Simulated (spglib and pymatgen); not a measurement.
# BAs$_{5}$(Pb$_{3}$O$_{10}$)$_{2}$: a form to analyse

```cif
data_As5BO20Pb6
_chemical_formula_sum 'B1 As5 Pb6 O20'
_space_group_name_H-M_alt 'P-4'
_space_group_IT_number 81
_space_group_name_Hall 'P -4'
_cell_length_a 7.33729
_cell_length_b 7.33729
_cell_length_c 10.28954
_cell_angle_alpha 90.000
_cell_angle_beta 90.000
_cell_angle_gamma 90.000
loop_
_atom_site_label
_atom_site_type_symbol
_atom_site_symmetry_multiplicity
_atom_site_Wyckoff_symbol
_atom_site_fract_x
_atom_site_fract_y
_atom_site_fract_z
_atom_site_occupancy
B1 B 1 c 0.50000 0.50000 0.00000 1
As1 As 4 h 0.31670 0.29280 0.21460 1
As2 As 1 b 0.00000 0.00000 0.50000 1
Pb1 Pb 2 g 0.50000 0.00000 0.49680 1
Pb2 Pb 4 h 0.20200 0.79680 0.19140 1
O1 O 4 h 0.21020 0.47870 0.27820 1
O2 O 4 h 0.45440 0.33450 0.07600 1
O3 O 4 h 0.13150 0.15650 0.58390 1
O4 O 4 h 0.48260 0.20170 0.31260 1
O5 O 4 h 0.15500 0.13680 0.16740 1
```

**Question.** Compute the powder pattern for Cu Kα radiation (λ = 1.54184 Å).

**Answer.** Simulated powder pattern, Cu Kα, λ = 1.54184 Å (kinematic, ideal powder, no thermal factors, no anomalous dispersion; the 30 strongest lines at most, above 1 %, up to 2θ = 90°):

| 2θ (°) | d (Å) | I/Imax (%) | hkl |
|---|---|---|---|
| 12.06 | 7.337 | 9.0 | (100) |
| 17.24 | 5.145 | 14 | (002) |
| 19.16 | 4.633 | 61 | (111) |
| 24.26 | 3.669 | 11 | (200) |
| 24.37 | 3.653 | 24 | (112) |
| 25.78 | 3.456 | 57 | (201) |
| 25.98 | 3.430 | 45 | (003) |
| 28.55 | 3.126 | 58 | (121)+(211) |
| 28.73 | 3.107 | 8.0 | (103) |
| 29.91 | 2.987 | 100 | (202) |
| 32.36 | 2.767 | 11 | (122)+(212) |
| 34.58 | 2.594 | 28 | (220) |
| 38.81 | 2.320 | 15 | (310)+(130) |
| 39.08 | 2.305 | 14 | (114) |
| 39.83 | 2.263 | 12 | (131)+(311) |
| 43.75 | 2.069 | 34 | (223) |
| 44.77 | 2.024 | 15 | (214)+(124) |
| 45.43 | 1.996 | 7.3 | (321)+(231) |
| 47.30 | 1.922 | 15 | (313)+(133) |
| 50.88 | 1.795 | 30 | (205) |
| 52.16 | 1.754 | 24 | (141)+(411) |
| 52.27 | 1.750 | 7.8 | (323)+(233) |
| 54.57 | 1.682 | 8.7 | (412)+(142) |
| 56.10 | 1.639 | 12 | (332) |
| 56.83 | 1.620 | 9.3 | (241)+(421) |
| 59.10 | 1.563 | 11 | (242)+(422) |
| 63.57 | 1.463 | 16 | (144)+(414) |
| 75.56 | 1.258 | 7.3 | (530)+(350) |
| 80.10 | 1.198 | 8.4 | (611)+(161) |
| 81.47 | 1.181 | 9.3 | (533)+(353) |

The structure is the DFT-relaxed one (GGA, GGA+U or r2SCAN) of Materials Project entry mp-622018. (spglib and pymatgen; tolerance 0.01 Å.)
